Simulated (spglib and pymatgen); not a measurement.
Total pair distribution g(r) of the ideal crystal, all pairs weighted alike, broadened by a Gaussian of σ = 0.08 Å:

```
r (Å) | g(r)
      2.4 |  0.00
      2.5 | # 0.06
      2.6 | #### 0.30
      2.7 | ########### 0.89
      2.8 | #################### 1.59
      2.9 | ##################### 1.66
      3.0 | ################### 1.53
      3.1 | ########################### 2.10
      3.2 | ############################# 2.31
      3.3 | ############################## 2.34
      3.4 | ############################# 2.28
      3.5 | ############################## 2.37
      3.6 | ########################## 2.09
      3.7 | #################### 1.56
      3.8 | ########## 0.76
      3.9 | ######## 0.66
      4.0 | ##### 0.41
      4.1 | # 0.10
      4.2 | # 0.11
      4.3 | ### 0.27
      4.4 | ########## 0.82
      4.5 | ############# 1.01
      4.6 | ######## 0.67
      4.7 | ##### 0.36
      4.8 | ####### 0.57
      4.9 | ########## 0.76
      5.0 | ############## 1.08
      5.1 | ############# 1.05
      5.2 | ####### 0.56
      5.3 | #### 0.32
      5.4 | ########## 0.78
      5.5 | ########## 0.79
      5.6 | ########### 0.88
      5.7 | ####################### 1.83
      5.8 | ############################# 2.29
      5.9 | #################### 1.61
      6.0 | #################### 1.61
```

Q: Which structure gives this pair distribution?
A) Ho4Ga16Co3, P4/mmm (No. 123), a = b = 5.9524 Å, c = 10.9527 Å, α = β = γ = 90.00°
B) Ho6GaCo2, Immm (No. 71), a = 9.1598 Å, b = 9.4871 Å, c = 9.6779 Å, α = β = γ = 90.00°
C) Ho3GaS6, Cmc2₁ (No. 36), a = 10.6187 Å, b = 13.2066 Å, c = 6.4169 Å, α = β = γ = 90.00°
D) Ho8Ga3Co, P6₃mc (No. 186), a = b = 9.9766 Å, c = 6.8415 Å, α = β = 90.00°, γ = 120.00°

A: D, Ho8Ga3Co, P6₃mc (No. 186), a = b = 9.9766 Å, c = 6.8415 Å, α = β = 90.00°, γ = 120.00°

Other candidates: Ho4Ga16Co3, DFT-relaxed, Materials Project mp-978039; Ho6GaCo2, DFT-relaxed, Materials Project mp-11844; Ho3GaS6, DFT-relaxed, Materials Project mp-1189051.

Coordinates from mp-1191834 of the Materials Project (computed, not measured). (spglib and pymatgen; tolerance 0.01 Å.)
